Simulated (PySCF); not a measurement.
Computed with TPSSh-D3(BJ)/def2-TZVP // CAM-B3LYP-D3(BJ)/def2-TZVP (PySCF). All species are isolated molecules in the gas phase. One relaxed conformer stands for a flexible species; it need not be the lowest. Excitations are Tamm–Dancoff values on a coarser integration grid. The basis has no diffuse functions, so Rydberg states are missing or too high.

Reference species (SMILES): `C/C(O)=C/C#N` (neutral, multiplicity 1).

```yaml
T1 excitation (TDA): 3.80 eV
HOMO: -6.67 eV
LUMO: -1.29 eV
```

Changed species: `CC(=O)CC#N`.

Problem. Predict the effect on the T1 excitation (TDA), HOMO and LUMO.

Solution. the T1 excitation (TDA) rises by 0.15 eV, to 3.95 eV; the HOMO drops by 0.45 eV, to -7.12 eV; the LUMO falls by 0.38 eV, to -1.67 eV.
